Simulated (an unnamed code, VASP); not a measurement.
## SiBPC in two plane-wave programs

One calculation is typed for both programs; each brings its own data sets. How far apart do they land? Of the first pair: The structure shown is the start of the unnamed-code relaxation below; VASP solves that cell, so the two are compared at the walk's first step.

Calculated with the unnamed code; plane waves, with VASP 6.6.1 beside it; LDA.

### Step 1. The starting structure

The cell holds 16 atoms: 4 Si, 4 C, 4 B and 4 P. Its edges and angles: a = 3.209 Å, b = 3.209 Å, c = 17.396 Å, α = 90.0°, β = 90.0°, γ = 90.0°. It derives from SiC and BP. As first built, before any earlier steps moved the atoms or strained the cell (in the runner's words): kind superlattice; a SiC; b BP; planes_each 8; in_plane_lattice_ang 4.538. The structure's axis is c.

### Step 2. The unnamed code: relaxation, LDA

The unnamed code runs on its default PAW (the set named soft_2) files.

The two programs are compared at the cell with which this relaxation starts, whose forces are those of its first step.

Input file input.yaml:

```yaml
crystal:
  lattice:
    - [3.208850573, 0.0, 0.0]
    - [0.0, 3.208850573, 0.0]
    - [0.0, 0.0, 17.396]
  atoms:
    - { symbol: Si, position: [0.0, 0.0, 0.0] }
    - { symbol: C, position: [0.5, 0.0, 0.0597838584] }
    - { symbol: Si, position: [0.5, 0.5, 0.1195677167] }
    - { symbol: C, position: [0.0, 0.5, 0.1793515751] }
    - { symbol: Si, position: [0.0, 0.0, 0.2391354334] }
    - { symbol: C, position: [0.5, 0.0, 0.2989192918] }
    - { symbol: Si, position: [0.5, 0.5, 0.3587031501] }
    - { symbol: C, position: [0.0, 0.5, 0.4184870085] }
    - { symbol: B, position: [0.0, 0.0, 0.4782708669] }
    - { symbol: P, position: [0.5, 0.0, 0.5434870085] }
    - { symbol: B, position: [0.5, 0.5, 0.6087031501] }
    - { symbol: P, position: [0.0, 0.5, 0.6739192918] }
    - { symbol: B, position: [0.0, 0.0, 0.7391354334] }
    - { symbol: P, position: [0.5, 0.0, 0.8043515751] }
    - { symbol: B, position: [0.5, 0.5, 0.8695677167] }
    - { symbol: P, position: [0.0, 0.5, 0.9347838584] }
kpoints:
  mp_grid: { grid: [8, 8, 2] }
scf:
  occupations: { method: fermi_dirac, width: 0.02 }
  n_extra_bands: 16
hamiltonian:
  xc: lda
  pseudopotentials: { kind: paw }
output:
  forces: true
relax:
  f_tol: 0.03
  max_steps: 40
  cell: { fix: [a, b, angles] }
```

Started as:

```bash
dft run input.yaml --threads 4 --pin off --max-ram 11264MiB --backend cpu --events-out ev --progress --plain --runs-dir out
```

Numbers of over 12 decimals in the logs are rounded to 6 here.

The log of the run:

```text
scf.n_extra_bands = 16 over 32 filled bands (N_el = 64.0): the run solves 48 bands
Engine: dft, x86_64-unknown-linux-gnu
Pseudopotentials: kind: paw
Pseudopotential: Si, paw, valence charge 4, recommended cutoff 420 eV (normal), Si.paw
Pseudopotential: C, paw, valence charge 4, recommended cutoff 420 eV (normal), C.paw
Pseudopotential: B, paw, valence charge 3, recommended cutoff 420 eV (normal), B.paw
Pseudopotential: P, paw, valence charge 5, recommended cutoff 420 eV (normal), P.paw
Functional definition: SPW92
  exchange = slater_x
  correlation = pw_c
Crystal: 16 atoms, lattice volume = 179.122 Å³
Basis set: ecut = 420 eV, 3507 PW (Γ)
Bands: 48, of which v1, the nominal top of the filled ones, is band 32 counted from 1 (31 counted from 0)
Symmetry: 4 space group operations
Space group: Pmm2 (ITA 25), of the structure as read, at distance tolerance 5.6e-5 Å
k-points: 50 of 128
Non-local potential: Si, projectors of the file, l = 0: 2, l = 1: 2, l = 2: 2
Non-local potential: C, projectors of the file, l = 0: 2, l = 1: 2, l = 2: 1
Non-local potential: B, projectors of the file, l = 0: 2, l = 1: 2, l = 2: 1
Non-local potential: P, projectors of the file, l = 0: 2, l = 1: 2, l = 2: 2
PAW form: soft (Blöchl's): semilocal exchange-correlation on the pseudo side does not see the compensation charge
PAW frozen core: Si, regenerated for the run's functional, and the local potential with it (the file was generated under x = pbe(κ = 0.804, μ = 0.219515), c = pbe(β = 0.066725))
PAW frozen core: C, regenerated for the run's functional, and the local potential with it (the file was generated under x = pbe(κ = 0.804, μ = 0.219515), c = pbe(β = 0.066725))
PAW frozen core: B, regenerated for the run's functional, and the local potential with it (the file was generated under x = pbe(κ = 0.804, μ = 0.219515), c = pbe(β = 0.066725))
PAW frozen core: P, regenerated for the run's functional, and the local potential with it (the file was generated under x = pbe(κ = 0.804, μ = 0.219515), c = pbe(β = 0.066725))
PAW one-centre angular grid: Si, 110 points (default); XC on 64 Gauss nodes
PAW one-centre angular grid: C, 110 points (default); XC on 64 Gauss nodes
PAW one-centre angular grid: B, 110 points (default); XC on 64 Gauss nodes
PAW one-centre angular grid: P, 110 points (default); XC on 64 Gauss nodes
Initial density: superposition of atomic densities (neutral atoms: chi_scale 0, normalization atom), corrected by the library's trained network
Initial wavefunctions: pseudopotential atomic-orbital guess
Functional: x = slater, c = lda
SCF iter   1: F=—  HF=-6911.434784 eV  |F-HF|=—  |Δ(HF+E_count)|=         —  Δρ=7.72e-3  dr2=1.38e0  ethr=1.77e-3  ⟨swp⟩=8.4  Hψ=13086  notcnv=0  defer=155
preconditioner: auto → Kerker (q_TF=auto, 2.298 Å⁻¹)  [metal: Δε(μ)=0.032 eV  Ē_g=10.843 eV  σ=0.020 eV  W_gap=0.37  n_scr=40 (ndim 8)  ℏωp=22.2 eV  f_vac=0.000  D(μ)=0.66/eV (n_scr^D=4)]
SCF iter   2: F=—  HF=-6911.384578 eV  |F-HF|=—  |Δ(HF+E_count)|=   5.02e-2  Δρ=4.55e-3  dr2=1.01e0  ethr=1.77e-3  ⟨swp⟩=1.0  Hψ=2800  notcnv=0  defer=175
preconditioner: auto → Resta (q_TF=auto, 2.298 Å⁻¹)  ε∞=5.2  [insulator: Δε(μ)=0.052 eV  Ē_g=10.848 eV  σ=0.020 eV  W_gap=0.56  n_scr=40 (ndim 8)  ℏωp=22.2 eV  f_vac=0.000  D(μ)=0.51/eV (n_scr^D=2)  ε∞_Penn≈5.2]
SCF iter   3: F=—  HF=-6911.284550 eV  |F-HF|=—  |Δ(HF+E_count)|=   1.00e-1  Δρ=2.13e-3  dr2=9.60e-3  ethr=1.57e-3  ⟨swp⟩=2.6  Hψ=2714  notcnv=0  defer=212
SCF iter   4: F=—  HF=-6911.281614 eV  |F-HF|=—  |Δ(HF+E_count)|=   2.94e-3  Δρ=7.25e-4  dr2=1.07e-3  ethr=1.50e-5  ⟨swp⟩=3.5  Hψ=4241  notcnv=0  defer=482
SCF iter   5: F=—  HF=-6911.281370 eV  |F-HF|=—  |Δ(HF+E_count)|=   2.45e-4  Δρ=9.53e-5  dr2=1.99e-5  ethr=1.67e-6  ⟨swp⟩=2.6  Hψ=3469  notcnv=0  defer=482
SCF iter   6: F=—  HF=-6911.281400 eV  |F-HF|=—  |Δ(HF+E_count)|=   3.00e-5  Δρ=2.70e-5  dr2=1.77e-6  ethr=3.11e-8  ⟨swp⟩=2.4  Hψ=3260  notcnv=0  defer=482
SCF iter   7: F=-6911.281399 eV  HF=-6911.281400 eV  |F-HF|=4.71e-8  |Δ(HF+E_count)|=   1.40e-7  Δρ=6.03e-6  dr2=7.85e-8  ethr=1.56e-10  ⟨swp⟩=4.0  Hψ=9721  notcnv=0
SCF 1 converged in 7 iterations: F = -6911.281399 eV  dr2 = 7.85e-8
  greatest PAW one-centre occupation: 0.791 electrons in one spin orbital (limit 2), on the P atom at site 15 (counted from 0), in its partial waves of l = 0
relax step   1: F+E_penalty+E_count = -6911.28139946 eV  Δ(F+E_penalty+E_count) = +0.000e0 eV  max|allowed force component| = 7.056e0 eV/Å  Δτ_max = 0.0000 Å  P = -3.541 GPa  Ω = 179.122 Å³  fix = [a, b, alpha, beta, gamma]  reactions: a -12.517, b +0.884 GPa  (7 SCF iters, dr2 threshold 1.00e-7 eV, accepted)
[...]
relax step   5: F+E_penalty+E_count = -6912.88855891 eV  Δ(F+E_penalty+E_count) = -1.414e-2 eV  max|allowed force component| = 8.778e-2 eV/Å  Δτ_max = 0.0178 Å  P = -6.803 GPa  Ω = 178.978 Å³  energy of the carried Pulay correction = +2.338e-4 eV  fix = [a, b, alpha, beta, gamma]  reactions: a -10.863, b -9.597 GPa  (13 SCF iters, accepted)
[...]
relax step   6: F+E_penalty+E_count = -6912.88876704 eV  Δ(F+E_penalty+E_count) = -2.081e-4 eV  max|allowed force component| = 1.043e-2 eV/Å  Δτ_max = 0.0046 Å  P = -6.828 GPa  Ω = 179.008 Å³  energy of the carried Pulay correction = +1.853e-4 eV  fix = [a, b, alpha, beta, gamma]  reactions: a -10.896, b -9.603 GPa  (6 SCF iters, dr2 threshold 4.82e-7 eV, accepted)
[...]
relax step   7: F+E_penalty+E_count = -6912.88855261 eV  Δ(F+E_penalty+E_count) = +2.144e-4 eV  max|allowed force component| = 1.040e-2 eV/Å  Δτ_max = 0.0000 Å  P = -6.825 GPa  Ω = 179.008 Å³  fix = [a, b, alpha, beta, gamma]  reactions: a -10.893, b -9.601 GPa  stress off target by 1.97e-2 GPa on what of the cell is left free  SCF on the basis re-selected at this cell (its energy is not comparable with the rows above)  (9 SCF iters)
basis re-selected at this cell: Δ(F+E_penalty+E_count) = +2.144e-4 eV, ΔP = +0.004 GPa vs the last step (what re-selecting the basis moved, of the pressure what is left beyond the Pulay correction that the steps carried, after the strain that the cell walked since its last selection, with what the two solves' SCF thresholds leave and, on support functions, any second-order correction that the steps lacked; it is no m [...]
SCF converged after 9 iterations
Free energy (F): -6912.888553 eV
Harris-Foulkes:  -6912.888553 eV  (|F-HF|=1.36e-11)
Internal energy: -6912.886741 eV  (E = F + TS)
E sigma→0 (E₀):  -6912.887647 eV
Entropy (-TS):   -0.001812 eV (-0.113 meV/atom)
Fermi energy:    9.846974 eV
--- Per-component energies (eV) ---
  E_band       = 182.732878
  E_kinetic    = 1021.218659
  E_local      = -768.586690  (includes V_loc(G=0)·N_el)
  E_nonlocal   = 402.536086
  E_hartree    = 224.882255
  E_xc         = -793.348344
  E_vxc        = -835.654031  (∫ρ·V_xc dr)
  E_paw        = -4761.559868  (= ΣΔE_a)
  E_vpaw       = -86.545658  (= ΣTr[D̂ρ^β])
  E_aug_tail   = 0.000055  (compensation charges beyond the density's cutoff)
  E_ewald      = -2239.270290
  E_core_change = 1.241396  (= ΣΔE_core)
  E_smearing   = -0.001812  (= −TS)
  E_closure    = -0.000000  (closes the sum)
  Σ components = -6912.888553   (vs F -6912.888553, Δ=0.00e0)
--- Forces (eV/Å), atoms counted from 1 ---
  atom   1  Si     0.00000000     0.00000000    -0.00564777
  atom   2  C      0.00000000     0.00000000     0.00125518
  atom   3  Si     0.00000000     0.00000000    -0.00193182
  atom   4  C      0.00000000     0.00000000     0.00353008
  atom   5  Si     0.00000000     0.00000000     0.00338736
  atom   6  C      0.00000000     0.00000000     0.00396666
  atom   7  Si     0.00000000     0.00000000     0.00280358
  atom   8  C      0.00000000     0.00000000    -0.00582559
  atom   9  B      0.00000000     0.00000000    -0.00251700
  atom  10  P      0.00000000     0.00000000     0.00216623
  atom  11  B      0.00000000     0.00000000    -0.00017777
  atom  12  P      0.00000000     0.00000000     0.00470067
  atom  13  B      0.00000000     0.00000000    -0.00215262
  atom  14  P      0.00000000     0.00000000    -0.00582171
  atom  15  B      0.00000000     0.00000000     0.01039718
  atom  16  P      0.00000000     0.00000000    -0.00814216
  max |Σ_I F_I| component: 9.49e-6 eV/Å
--- Stress (GPa, compression-positive) ---
      -10.892731       0.000000       0.000000
        0.000000      -9.600573       0.000000
        0.000000       0.000000       0.019678
  P = ⅓ Tr σ = -6.8245 GPa (-68.245 kbar)
--- Relaxed structure (6 steps of the walk, 5 accepted, 1 SCFs on fresh bases) ---
  F+E_penalty+E_count = -6912.88855261 eV   max|allowed force component| = 1.040e-2 eV/Å   (the final SCF, on the basis selected at the relaxed cell)
  cell:  # Å, volume = 179.0077 Å³
    - [3.208850573, 0.0, 0.0]
    - [0.0, 3.208850573, 0.0]
    - [0.0, 0.0, 17.384919]
  atoms:
    - { symbol: Si, position: [0.0, 0.0, 0.010051] }
    - { symbol: C, position: [0.5, 0.0, 0.065800] }
    - { symbol: Si, position: [0.5, 0.5, 0.128581] }
    - { symbol: C, position: [0.0, 0.5, 0.185441] }
    - { symbol: Si, position: [0.0, 0.0, 0.248473] }
    - { symbol: C, position: [0.5, 0.0, 0.305122] }
    - { symbol: Si, position: [0.5, 0.5, 0.367277] }
    - { symbol: C, position: [0.0, 0.5, 0.425187] }
    - { symbol: B, position: [0.0, 0.0, 0.472074] }
    - { symbol: P, position: [0.5, 0.0, 0.538954] }
    - { symbol: B, position: [0.5, 0.5, 0.602810] }
    - { symbol: P, position: [0.0, 0.5, 0.666776] }
    - { symbol: B, position: [0.0, 0.0, 0.731506] }
    - { symbol: P, position: [0.5, 0.0, 0.795280] }
    - { symbol: B, position: [0.5, 0.5, 0.859852] }
    - { symbol: P, position: [0.0, 0.5, 0.922983] }
```

Wall time 47 s (4 threads of Intel Xeon Platinum 8375C at 2.90GHz (Ice Lake), shared host); peak memory 0.72 GiB.

(Continued in part 2 of 2.)

[Lines on the potential files, build, host, timing and source positions are cut from VASP's logs without a mark.]

[Logs are printed without paths, hosts, clocks, repeated set-up lines and the standing remarks that a program may print on its own settings, such as how far it seeks lower states.]

[Hosts, paths, dates, database ids (printed as entryN), source tags and the programs' standing remarks are cut or masked in the printed files.]

[VASP runs that did not converge can be left out without a line of their own.]
